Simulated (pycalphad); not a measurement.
All values are pycalphad results on the COST 507 light-alloy database (1999) (1 atm), not direct measurements. No gas phase is included, though pure Mg would boil below 1650 K. The data set is of 1999 and partly superseded. Kinetics are ignored, which matters at the lower temperatures.

Molar enthalpy of Al-0.34Mn-4.96Mg (at.%) in equilibrium (SER reference):

| T (K) | H (kJ/mol) | phases |
|---|---|---|
| 1650 | 50.98 | liquid |
| 1570 | 48.42 | liquid |
| 1490 | 45.87 | liquid |
| 1410 | 43.32 | liquid |
| 1330 | 40.76 | liquid |
| 1250 | 38.21 | liquid |
| 1170 | 35.66 | liquid |
| 1090 | 33.10 | liquid |
| 1010 | 30.55 | liquid |
| 970 | 29.28 | liquid |
| 930 | 28.00 | liquid |
| 850 | 15.57 | fcc + AL6MN |
| 810 | 14.24 | fcc + AL6MN |
| 770 | 12.98 | fcc + AL6MN |
| 690 | 10.56 | fcc + AL6MN |
| 610 | 8.25 | fcc + AL6MN |
| 530 | 6.03 | fcc + AL6MN |
| 410 | 2.48 | fcc + ALMG_BETA + AL12MN |

Cooling from 930 K to 850 K, across the freezing range, releases 12.4 kJ/mol, or 462 J/g. The slope is 32 J/(mol K) in the liquid and 33 J/(mol K) just below the solidus, where it includes any heat of precipitation. Liquidus 910 K, solidus 859 K. Changes were sought between steps of 40 K, so a narrower field can be missed.

Database names, with the compositions (at.%) that they take in these runs: AL6MN: Al 86 Mn 14; ALMG_BETA: Al 61 Mg 39; AL12MN: Al 92 Mn 8.
